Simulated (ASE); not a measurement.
Li2S (antifluorite type), cell Li64S32, with the crystal as the starting point [in the run: it stayed crystalline; mean temperature 305 K (target 300 K); density 1.59 g/cm³, volume +2 % from the start crystal's]. 

Sketch as numbers the mass-weighted velocity spectrum (vibrational or phonon density of states, unit area over THz) that the machine-learned potential CHGNet 0.3.0 (ASE) gives.


| f (THz) | total | Li | S |
|---|---|---|---|
| 0.4 | 0.000 | 0.000 | 0.000 |
| 1.3 | 0.001 | 0.001 | 0.000 |
| 2.3 | 0.031 | 0.009 | 0.022 |
| 3.2 | 0.096 | 0.022 | 0.073 |
| 4.1 | 0.071 | 0.018 | 0.054 |
| 5.1 | 0.12 | 0.039 | 0.076 |
| 6.0 | 0.12 | 0.072 | 0.047 |
| 6.9 | 0.13 | 0.11 | 0.021 |
| 7.9 | 0.17 | 0.16 | 0.012 |
| 8.8 | 0.13 | 0.12 | 0.006 |
| 9.8 | 0.10 | 0.097 | 0.007 |
| 10.7 | 0.049 | 0.044 | 0.004 |
| 11.6 | 0.017 | 0.015 | 0.002 |
| 12.6 | 0.010 | 0.008 | 0.001 |
| 13.5 | 0.007 | 0.006 | 0.001 |
| 14.4 | 0.005 | 0.004 | 0.000 |
| 15.4 | 0.004 | 0.003 | 0.000 |
| 16.3 | 0.003 | 0.003 | 0.000 |
| 17.3 | 0.002 | 0.002 | 0.000 |
| 18.2 | 0.001 | 0.001 | 0.000 |
Each row is the mean over a bin 0.9 THz wide; the run resolves 0.9 THz. So small a cell holds few wavevectors, so the spectrum is spikier than the bulk's.
